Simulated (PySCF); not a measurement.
Input file for PySCF: R-B3LYP/6-31G* on C5H12 (SMILES CCC(C)C), a point of a torsion scan.

```python
from pyscf import gto, scf, dft, mp
from pyscf.data.elements import chemcore

mol = gto.M(
    atom='''
    C     1.64446383    0.80285922    0.08240897
    C     0.69975047    0.22024434    1.12829476
    C    -0.60946029   -0.35810806    0.56618479
    C    -0.39486764   -1.75476953   -0.01482050
    C    -1.26789723    0.56025789   -0.45932550
    H     2.57651213    1.10493034    0.55558443
    H     1.87876405    0.06854437   -0.68475083
    H     1.20945372    1.67696727   -0.39375182
    H     0.45262794    1.01204100    1.84082765
    H     1.21599995   -0.56635813    1.68249819
    H    -1.29906461   -0.46112427    1.41392672
    H     0.29934726   -1.72240273   -0.85162446
    H    -1.33676623   -2.16567643   -0.37215104
    H     0.00741523   -2.42648726    0.74006482
    H    -0.68365111    0.60263295   -1.37474732
    H    -1.37046939    1.56765663   -0.06184427
    H    -2.25997129    0.18958295   -0.70879291
    ''',
    basis='6-31g*',
    cart=True,
    charge=0, spin=0, verbose=3, max_memory=1800)
mf = dft.RKS(mol, xc='b3lyp')
mf.conv_tol = 1e-8
mf.max_cycle = 100
mf.kernel()
if not mf.converged:
    mf = mf.newton().run(mf.mo_coeff, mf.mo_occ)
```

**Question.** What total energy does the run end on?

**Answer.** -197.7675 hartree.
